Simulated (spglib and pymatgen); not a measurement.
**Cs3Cr2I9 in P6₃/mmc**

```cif
data_Cr4Cs6I18
_chemical_formula_sum 'Cs6 Cr4 I18'
_space_group_name_H-M_alt 'P63/mmc'
_space_group_IT_number 194
_space_group_name_Hall '-P 6c 2c'
_cell_length_a 8.18169
_cell_length_b 8.18169
_cell_length_c 20.62946
_cell_angle_alpha 90.000
_cell_angle_beta 90.000
_cell_angle_gamma 120.000
loop_
_atom_site_label
_atom_site_type_symbol
_atom_site_symmetry_multiplicity
_atom_site_Wyckoff_symbol
_atom_site_fract_x
_atom_site_fract_y
_atom_site_fract_z
_atom_site_occupancy
Cs1 Cs 4 f 0.33333 0.66667 0.06907 1
Cs2 Cs 2 b 0.00000 0.00000 0.25000 1
Cr1 Cr 4 f 0.66667 0.33333 0.16290 1
I1 I 12 k 0.34759 0.17380 0.09165 1
I2 I 6 h 0.51308 0.02615 0.25000 1
```

Task: How many optical modes are there at Γ, of which symmetry, and which show in IR and Raman spectra?

Result: Point group 6/mmm, 28 atoms in the primitive cell, 84 modes. Γ = 5A1g + 2A2g + 6B1g + B2g + 6E1g + 8E2g + A1u + 6A2u + 2B1u + 5B2u + 8E1u + 6E2u. Acoustic: A2u + E1u. IR active: 5A2u + 7E1u. Raman active: 5A1g + 6E1g + 8E2g. Silent: 2A2g + 6B1g + B2g + A1u + 2B1u + 5B2u + 6E2u. (Labels as in phonopy's character tables, standard setting.)

The structure is the DFT-relaxed one (GGA, GGA+U or r2SCAN) of Materials Project entry mp-621938. Worked out with spglib and pymatgen to 0.01 Å.
